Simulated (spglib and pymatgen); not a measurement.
```
CELL_PARAMETERS angstrom
      2.98876    -4.70931     0.00000
      2.98876     4.70931     0.00000
      0.00000     0.00000     7.20487
ATOMIC_POSITIONS crystal
  Na 0.17861 0.82139 0.75000
  Na 0.82139 0.17861 0.25000
  Ca 0.50000 0.50000 0.50000
  Ca 0.50000 0.50000 0.00000
  V  0.85200 0.14800 0.75000
  V  0.14800 0.85200 0.25000
  O  0.25484 0.74516 0.05659
  O  0.74516 0.25484 0.94341
  O  0.74516 0.25484 0.55659
  O  0.25484 0.74516 0.44341
  O  0.20309 0.27767 0.75000
  O  0.79691 0.72233 0.25000
  O  0.27767 0.20309 0.25000
  O  0.72233 0.79691 0.75000
```

Problem. Give it as an XYZ file.

Solution. 
```xyz
14
Lattice="2.9888 -4.7093 0.0000 2.9888 4.7093 0.0000 0.0000 0.0000 7.2049" Properties=species:S:1:pos:R:3 pbc="T T T"
Na     2.9888     3.0271     5.4037
Na     2.9888    -3.0271     1.8012
Ca     2.9888     0.0000     3.6024
Ca     2.9888     0.0000     0.0000
V      2.9888    -3.3154     5.4037
V      2.9888     3.3154     1.8012
O      2.9888     2.3091     0.4077
O      2.9888    -2.3091     6.7971
O      2.9888    -2.3091     4.0102
O      2.9888     2.3091     3.1947
O      1.4369     0.3512     5.4037
O      4.5407    -0.3512     1.8012
O      1.4369    -0.3512     1.8012
O      4.5407     0.3512     5.4037
```

The structure is the DFT-relaxed one (GGA, GGA+U or r2SCAN) of Materials Project entry mp-19302. By spglib and pymatgen, symprec 0.01 Å.
